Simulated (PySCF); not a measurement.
Gas-phase reaction: 3 H₂Se + 4 CH₃ + 2 C = 3 Se(CH₃)₂

Energies from PySCF, thermal terms from the rigid-rotor harmonic-oscillator model, ideal gas at 1 bar. † marks an energy on the PBE0/def2-TZVP geometry and frequencies. Open shells (unrestricted): CH₃ (multiplicity 2), C (multiplicity 3); the rest are closed-shell singlets. Spin-orbit splitting is ignored; it lowers the true energy and changes the entropy of C. Se: all electrons, no relativistic terms.

PBE0/def2-SVP† gives ΔH°(298 K) = -2149 kJ.

Question: What do M06-2X/def2-TZVP†, HF/def2-TZVP†, PBE/def2-TZVP† give?

Answer: M06-2X/def2-TZVP†: -2133 kJ; HF/def2-TZVP†: -1402 kJ; PBE/def2-TZVP†: -2171 kJ. For scale, ΔH°(298 K) is -2149 kJ at this level, -2112 kJ at ωB97M-V/def2-TZVP†, and runs from -2808 to -1402 kJ over the 20 levels computed.
